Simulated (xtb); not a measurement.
Input file for xtb: GFN-FF on CH6Si2 (SMILES C[Si][SiH3]), a point of a torsion scan.

```
$ xtb mol.xyz --gfnff --sp --chrg 0 --uhf 0
9

C      1.75256915    -0.01339511     0.06155782
Si     0.19038876     0.64003201    -0.86251110
Si    -1.05940685    -1.21305522    -1.38161992
H      2.32717398    -0.69423226    -0.56539845
H      2.41965469     0.79362590     0.35803850
H      1.47818758    -0.55511148     0.96601007
H     -0.82447038    -2.64954141    -1.14502951
H     -1.28558814    -1.13950090    -2.83836528
H     -2.38065689    -0.97741325    -0.76689967
```

Output:

```
[...]
           -------------------------------------------------
          |                Calculation Setup                |
           -------------------------------------------------



          ==================== Thresholds ====================
          CN  :   150.00000
          rep :   500.00000
          disp:  2500.00000
          HB1 :   250.00000
          HB2 :   450.00000

          Pauling EN used:
          Z : 1  EN :  2.20
          Z : 6  EN :  2.55
          Z :14  EN :  1.90
          electric field strengths (au): 0.000

           -------------------------------------------------
          |           Force Field Initialization            |
           -------------------------------------------------

          distances ...
          ----------------------------------------
          generating topology and atomic info file ...
          pair mat ...
          computing topology distances matrix with Floyd-Warshall algo ...
          making topology EEQ charges ...
          #fragments for EEQ constrain: 1
          ----------------------------------------
          generating topology and atomic info file ...
          pair mat ...
          computing topology distances matrix with Floyd-Warshall algo ...
          making topology EEQ charges ...
          #fragments for EEQ constrain: 1
          rings ...
          # BATM   30
          # H in HB   3

  atom   neighbors  erfCN metchar sp-hybrid imet pi  qest     coordinates
    1  C       4    3.48   0.00         3    0    0  -0.065    3.311876   -0.025313    0.116327
    2  Si      2    1.88   0.06         2    0    0  -0.002    0.359783    1.209485   -1.629910
    3  Si      4    3.43   0.05         3    0    0   0.021   -2.001989   -2.292342   -2.610883
    4  H       1    0.97   0.00         0    0    0   0.020    4.397721   -1.311909   -1.068448
    5  H       1    0.97   0.00         0    0    0   0.020    4.572485    1.499736    0.676595
    6  H       1    0.97   0.00         0    0    0   0.020    2.793370   -1.049009    1.825494
    7  H       1    0.96   0.01         0    0    0  -0.004   -1.558023   -5.006908   -2.163792
    8  H       1    0.96   0.01         0    0    0  -0.004   -2.429409   -2.153345   -5.363733
    9  H       1    0.96   0.01         0    0    0  -0.004   -4.498790   -1.847043   -1.449230

          #atoms :   9
          #bonds :   8
          #angl  :   13
          #tors  :   6
          #nmol  :   1
          #optfrag :   1
           -------------------------------------------------
          |                   G F N - F F                   |
          |          A general generic force-field          |
          |                  Version 1.0.3                  |
           -------------------------------------------------
          Number of HB bonds (bound hydrogen)     0
          Number of HB bonds (unbound hydrogen)   0
          Number of XB bonds                      0

 E+G (total)                   0 d,  0 h,  0 min,  0.000 sec
 distance/D3 list               ...        0 min,  0.000 sec (  0.819%)
 non bonded repulsion           ...        0 min,  0.000 sec ( 16.964%)
 dCN                            ...        0 min,  0.000 sec (  4.401%)
 EEQ energy and q               ...        0 min,  0.000 sec ( 11.201%)
 D3                             ...        0 min,  0.000 sec ( 15.411%)
 EEQ gradient                   ...        0 min,  0.000 sec (  7.739%)
 bonds                          ...        0 min,  0.000 sec (  9.889%)
 bend and torsion               ...        0 min,  0.000 sec ( 13.799%)
 bonded ATM                     ...        0 min,  0.000 sec (  6.423%)
Note: The following floating-point exceptions are signalling: IEEE_UNDERFLOW_FLAG IEEE_DENORMAL
normal termination of xtb
 HB/XB (incl list setup)        ...        0 min,  0.000 sec (  8.921%)

         :::::::::::::::::::::::::::::::::::::::::::::::::::::
         ::                     SUMMARY                     ::
         :::::::::::::::::::::::::::::::::::::::::::::::::::::
         :: total energy              -0.971943324046 Eh    ::
         :: gradient norm              0.039353748592 Eh/a0 ::
         ::.................................................::
         :: bond energy               -1.014549043263 Eh    ::
         :: angle energy               0.012028327097 Eh    ::
         :: torsion energy             0.000049687367 Eh    ::
         :: repulsion energy           0.035984945956 Eh    ::
         :: electrostat energy        -0.001409866505 Eh    ::
         :: dispersion energy         -0.004023534558 Eh    ::
         :: HB energy                  0.000000000000 Eh    ::
         :: XB energy                  0.000000000000 Eh    ::
         :: bonded atm energy         -0.000023840140 Eh    ::
         :: external energy            0.000000000000 Eh    ::
         :: add. restraining           0.000000000000 Eh    ::
         :: total charge              -0.000000000000 e     ::
         :::::::::::::::::::::::::::::::::::::::::::::::::::::

           -------------------------------------------------
          |                Property Printout                |
           -------------------------------------------------

molecular dipole:
                 x           y           z       tot (Debye)
 q only:        0.022      -0.031       0.015       0.104

           -------------------------------------------------
          | TOTAL ENERGY               -0.971943324046 Eh   |
          | GRADIENT NORM               0.039353748592 Eh/α |
           -------------------------------------------------
########################################################################
[WARNING] Runtime exception occurred
-1- gfnff_setup: Could not read topology file.
########################################################################

------------------------------------------------------------------------
------------------------------------------------------------------------
 total:
 SCF:
```

The run finished.

Cost: roughly 0.010 core-seconds.
